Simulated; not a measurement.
System: WSO (2H monolayer (Janus)).

The cell holds 3 atoms: 1 W, 1 O and 1 S. Its edges and angles: a = 3.005 Å, b = 3.005 Å, c = 28.800 Å, α = 90.0°, β = 90.0°, γ = 120.0°. Vacuum lies along c.

```xyz
3
Lattice="3.0054 0.0000 0.0000 -1.5027 2.6028 0.0000 0.0000 0.0000 28.8000" Properties=species:S:1:pos:R:3
W     0.0000    1.7352   14.6345
O     1.5027    0.8676   15.8003
S     1.5027    0.8676   12.9997
```

The structure was relaxed with PBE. The runs that relaxed it are not among those shown. Spin-orbit coupling is left out unless a run names it.

Gaps computed with an electronic-structure code without a self-energy: PBE 1.55 eV, PBE+SOC 1.52 eV, r2SCAN 1.66 eV, HSE06 2.14 eV and PBE0 2.82 eV.

What gap should G0W0 on PBE give (6×6×1 mesh, 436 empty bands, screening to 90 eV, PAW set soft_1 files)?

About 2.39 eV: on its mesh the run moves the gap from 1.55 eV by +0.84 eV. Among the scalar-relativistic levels given, HSE06 is nearest (−0.25 eV). Spin-orbit coupling is not in that value; its −0.03 eV at the PBE level would bring it to about 2.36 eV. Bands and cutoff are finite, so the gap is not at the basis limit. The miss can reach some tenths of an eV and take either sign; the mesh is an error of its own. The mesh in the plane is coarse for a sheet; gap and any exciton binding can still move on denser ones. The many-body steps are scalar-relativistic: spin-orbit coupling is not in them.

Measured cost of this study's runs, whether or not they are used above (WSO, 3 atoms), all on 4 threads of Intel Xeon 6975P-C (Granite Rapids), shared host:

| run | level | k-mesh | cutoff | empty bands | screening cutoff | frequencies | wall time |
| --- | --- | --- | --- | --- | --- | --- | --- |
| SCF and bands | PBE | 9×9×1 | 420 eV | – | – | – | 2.7 s |
| G0W0 | PBE | 6×6×1 | 420 eV | 436 | 90 eV | contour deformation | 93 s |
| SCF and bands | HSE06 | 6×6×1 | 420 eV | – | – | – | 26 s |
| SCF and bands | PBE, spin-orbit | 9×9×1 | 420 eV | – | – | – | 13 s |
| SCF and bands | r2SCAN | 9×9×1 | 500 eV | – | – | – | 3.9 s |
| SCF and bands | PBE0 | 6×6×1 | 420 eV | – | – | – | 26 s |

[Paths, hosts, dates, memory and timing lines, banners, echoed tables and standing remarks are left out of the program output.]

[Logs are printed without paths, hosts, clocks, repeated set-up lines and the standing remarks that a program may print on its own settings, such as how far it seeks lower states.]

[Runs of the session that timed out or met a known fault of the program may be left out.]

[Cells called generated may have been cut or substituted from an entry of the Crystallography Open Database or the Materials Project.]

[Hosts, paths, dates, database ids (printed as entryN), source tags and the programs' standing remarks are cut or masked in the printed files.]
